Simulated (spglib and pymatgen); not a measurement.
An unreduced description of a crystal follows.

```cif
data_Ta8Zn16
_chemical_formula_sum 'Ta8 Zn16'
_space_group_name_H-M_alt 'P 1'
_space_group_IT_number 1
_cell_length_a 5.00042
_cell_length_b 18.36062
_cell_length_c 16.94413
_cell_angle_alpha 15.626
_cell_angle_beta 72.836
_cell_angle_gamma 65.888
loop_
_space_group_symop_operation_xyz
  'x, y, z'
loop_
_atom_site_label
_atom_site_type_symbol
_atom_site_fract_x
_atom_site_fract_y
_atom_site_fract_z
_atom_site_occupancy
Ta1 Ta 0.49562 0.13895 0.71416 1
Ta2 Ta 0.32895 0.47229 0.88082 1
Ta3 Ta 0.72743 0.80562 0.48235 1
Ta4 Ta 0.40997 0.80562 0.79981 1
Ta5 Ta 0.22743 0.80562 0.98235 1
Ta6 Ta 0.30844 0.13895 0.90134 1
Ta7 Ta 0.90997 0.80562 0.29981 1
Ta8 Ta 0.14177 0.47229 0.06800 1
Zn1 Zn 0.90791 0.64484 0.30186 1
Zn2 Zn 0.85864 0.47229 0.35113 1
Zn3 Zn 0.31870 0.30562 0.39108 1
Zn4 Zn 0.81870 0.30562 0.39108 1
Zn5 Zn 0.02531 0.13895 0.18447 1
Zn6 Zn 0.31870 0.30562 0.89108 1
Zn7 Zn 0.72948 0.48405 0.96265 1
Zn8 Zn 0.24713 0.96641 0.48029 1
Zn9 Zn 0.81870 0.80562 0.89108 1
Zn10 Zn 0.31870 0.80562 0.39108 1
Zn11 Zn 0.81870 0.30562 0.89108 1
Zn12 Zn 0.61208 0.47229 0.59769 1
Zn13 Zn 0.77875 0.13895 0.43103 1
Zn14 Zn 0.72948 0.96641 0.48029 1
Zn15 Zn 0.90791 0.12719 0.81951 1
Zn16 Zn 0.39027 0.64484 0.30186 1
```

**Question.** Reduce this cell to its standard setting and name the space group.

**Answer.** Hexagonal, point group 6/mmm, Pearson symbol hP24; the primitive cell holds 24 atoms. Sites, in one of the equivalent choices of origin:

Space group P6₃/mmc (No. 194); a = 5.0004 Å, b = 5.0004 Å, c = 16.1895 Å, α = 90.00°, β = 90.00°, γ = 120.00°

```csv
atom,site,symmetry,x,y,z
Ta,4e,3m.,0.0000,0.0000,0.0913
Ta,4f,3m.,0.6667,0.3333,0.1564
Zn,6h,mm2,0.1608,0.3216,0.2500
Zn,6g,.2/m.,0.5000,0.5000,0.5000
Zn,4f,3m.,0.3333,0.6667,0.1267
```

Structure: Materials Project mp-862679, relaxed with DFT. By spglib and pymatgen, symprec 0.01 Å.
